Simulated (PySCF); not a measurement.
Gas-phase reaction: 3 Sn₂O₂ + 2 HO₂ → 5 SnO₂ + SnH₂

Energies from PySCF (xtb for GFN2), thermal terms from the rigid-rotor harmonic-oscillator model, ideal gas at 1 bar. † marks an energy on the PBE0/def2-TZVP geometry and frequencies; other levels use their own. MP2 and CCSD(T) freeze the core. Open shells (unrestricted): HO₂ (multiplicity 2); the rest are closed-shell singlets. GFN2 has no spin-polarisation term. Sn: scalar-relativistic def2 core potential, no spin-orbit coupling. Sn₂O₂, SnO₂, SnH₂: computed as isolated molecules; such fragments, hydroxides, amides, oligomers or adducts are transient or little studied in the gas. MP2 isn't extrapolated to the basis-set limit; its ΔH°(298 K) is 1117.0 kJ in def2-SVP and 980.1 kJ in def2-TZVPP. CCSD(T) isn't extrapolated to the basis-set limit; its ΔH°(298 K) is 1270.4 kJ in def2-SVP and 1110.6 kJ in def2-TZVPP. The harmonic model lacks anharmonicity and excited electronic states, which grow with temperature; levels with a mode under 35 cm⁻¹ are left out. Warning, large T1 diagnostic: Sn₂O₂, SnO₂ (CCSD(T)/def2-TZVPP†).

```json
[
 {"level": "CCSD(T)/def2-TZVPP†", "ΔE electronic, kJ": "1140", "ΔH°(298 K), kJ": "1111", "ΔS°(298 K), J/K": "110", "ΔG°(800 K), kJ": "1019"},
 {"level": "GFN2-xTB", "ΔE electronic, kJ": "715", "ΔH°(298 K), kJ": "689", "ΔS°(298 K), J/K": "122", "ΔG°(800 K), kJ": "588"},
 {"level": "HF/def2-TZVP†", "ΔE electronic, kJ": "1682", "ΔH°(298 K), kJ": "1653", "ΔS°(298 K), J/K": "110", "ΔG°(800 K), kJ": "1561"},
 {"level": "MP2/def2-TZVPP†", "ΔE electronic, kJ": "1009", "ΔH°(298 K), kJ": "980", "ΔS°(298 K), J/K": "110", "ΔG°(800 K), kJ": "888"},
 {"level": "PBE0/def2-SVP†", "ΔE electronic, kJ": "1459", "ΔH°(298 K), kJ": "1430", "ΔS°(298 K), J/K": "110", "ΔG°(800 K), kJ": "1338"},
 {"level": "PBE0/def2-TZVP", "ΔE electronic, kJ": "1248", "ΔH°(298 K), kJ": "1219", "ΔS°(298 K), J/K": "110", "ΔG°(800 K), kJ": "1127"},
 {"level": "LDA/def2-TZVP†", "ΔE electronic, kJ": "1157", "ΔH°(298 K), kJ": "1127", "ΔS°(298 K), J/K": "110", "ΔG°(800 K), kJ": "1036"},
 {"level": "ωB97M-V/def2-TZVP†", "ΔE electronic, kJ": "1321", "ΔH°(298 K), kJ": "1291", "ΔS°(298 K), J/K": "110", "ΔG°(800 K), kJ": "1200"},
 {"level": "ωB97X-V/def2-TZVP†", "ΔE electronic, kJ": "1299", "ΔH°(298 K), kJ": "1270", "ΔS°(298 K), J/K": "110", "ΔG°(800 K), kJ": "1179"}
]
```
ΔH° is lowest at GFN2-xTB and highest at HF/def2-TZVP†. No reference value is set beside these.
